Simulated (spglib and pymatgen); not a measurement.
Ti5S8 in C2/m

```cif
data_S16Ti10
_chemical_formula_sum 'Ti10 S16'
_space_group_name_H-M_alt 'C2/m'
_space_group_IT_number 12
_space_group_name_Hall '-C 2y'
_cell_length_a 11.55221
_cell_length_b 6.87841
_cell_length_c 8.24020
_cell_angle_alpha 90.000
_cell_angle_beta 133.894
_cell_angle_gamma 90.000
loop_
_atom_site_label
_atom_site_type_symbol
_atom_site_symmetry_multiplicity
_atom_site_Wyckoff_symbol
_atom_site_fract_x
_atom_site_fract_y
_atom_site_fract_z
_atom_site_occupancy
Ti1 Ti 4 h 0.50000 0.23578 0.50000 1
Ti2 Ti 4 i 0.25561 0.00000 0.01026 1
Ti3 Ti 2 a 0.00000 0.00000 0.00000 1
S1 S 4 i 0.04103 0.50000 0.33276 1
S2 S 8 j 0.20807 0.24960 0.16950 1
S3 S 4 i 0.03610 0.00000 0.33107 1
```

How many optical modes are there at Γ, of which symmetry, and which show in IR and Raman spectra?

Point group 2/m, 13 atoms in the primitive cell, 39 modes. Γ = 10Ag + 8Bg + 8Au + 13Bu. Acoustic: Au + 2Bu. IR active: 7Au + 11Bu. Raman active: 10Ag + 8Bg. Silent: none. (Labels as in phonopy's character tables, standard setting.)

The structure is the DFT-relaxed one (GGA, GGA+U or r2SCAN) of Materials Project entry mp-1208223. By spglib and pymatgen, symprec 0.01 Å.
